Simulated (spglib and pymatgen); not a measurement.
```
CELL_PARAMETERS angstrom
      4.07308     0.00000     0.00000
      0.00000     4.07308     0.00000
      0.00000     0.00000     4.07308
ATOMIC_POSITIONS crystal
  Zn 0.50000 0.50000 0.50000
  Ag 0.00000 0.00000 0.00000
  F  0.00000 0.50000 0.50000
  F  0.50000 0.00000 0.50000
  F  0.50000 0.50000 0.00000
```

Problem. Give it as an XYZ file.

Solution. 
```xyz
5
Lattice="4.0731 0.0000 0.0000 0.0000 4.0731 0.0000 0.0000 0.0000 4.0731" Properties=species:S:1:pos:R:3 pbc="T T T"
Zn     2.0365     2.0365     2.0365
Ag     0.0000     0.0000     0.0000
F      0.0000     2.0365     2.0365
F      2.0365     0.0000     2.0365
F      2.0365     2.0365     0.0000
```

Coordinates from mp-14099 of the Materials Project (computed, not measured). (spglib and pymatgen; tolerance 0.01 Å.)
